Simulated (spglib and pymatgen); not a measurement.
## Eu(Al2Fe)4 in I4/mmm

Space group I4/mmm (No. 139); a = b = 8.822 Å, c = 5.004 Å, α = β = γ = 90.00°

| atom | site | symmetry | x | y | z |
|---|---|---|---|---|---|
| Eu | 2a | 4/mmm | 0.0000 | 0.0000 | 0.0000 |
| Al | 8i | m2m. | 0.0000 | 0.3418 | 0.0000 |
| Al | 8j | m2m. | 0.0000 | 0.2272 | 0.5000 |
| Fe | 8f | ..2/m | 0.2500 | 0.2500 | 0.2500 |

**Question.** Generate every atomic position in the conventional cell.

**Answer.** 26 atoms, in fractional coordinates:

```csv
atom,x,y,z
Eu,0.0000,0.0000,0.0000
Eu,0.5000,0.5000,0.5000
Al,0.0000,0.3418,0.0000
Al,0.0000,0.6582,0.0000
Al,0.1582,0.5000,0.5000
Al,0.3418,0.0000,0.0000
Al,0.5000,0.1582,0.5000
Al,0.5000,0.8418,0.5000
Al,0.6582,0.0000,0.0000
Al,0.8418,0.5000,0.5000
Al,0.0000,0.2272,0.5000
Al,0.0000,0.7728,0.5000
Al,0.2272,0.0000,0.5000
Al,0.2728,0.5000,0.0000
Al,0.5000,0.2728,0.0000
Al,0.5000,0.7272,0.0000
Al,0.7272,0.5000,0.0000
Al,0.7728,0.0000,0.5000
Fe,0.2500,0.2500,0.2500
Fe,0.2500,0.2500,0.7500
Fe,0.2500,0.7500,0.2500
Fe,0.2500,0.7500,0.7500
Fe,0.7500,0.2500,0.2500
Fe,0.7500,0.2500,0.7500
Fe,0.7500,0.7500,0.2500
Fe,0.7500,0.7500,0.7500
```

The structure is the DFT-relaxed one (GGA, GGA+U or r2SCAN) of Materials Project entry mp-569200. Analysis: spglib and pymatgen, 0.01 Å.
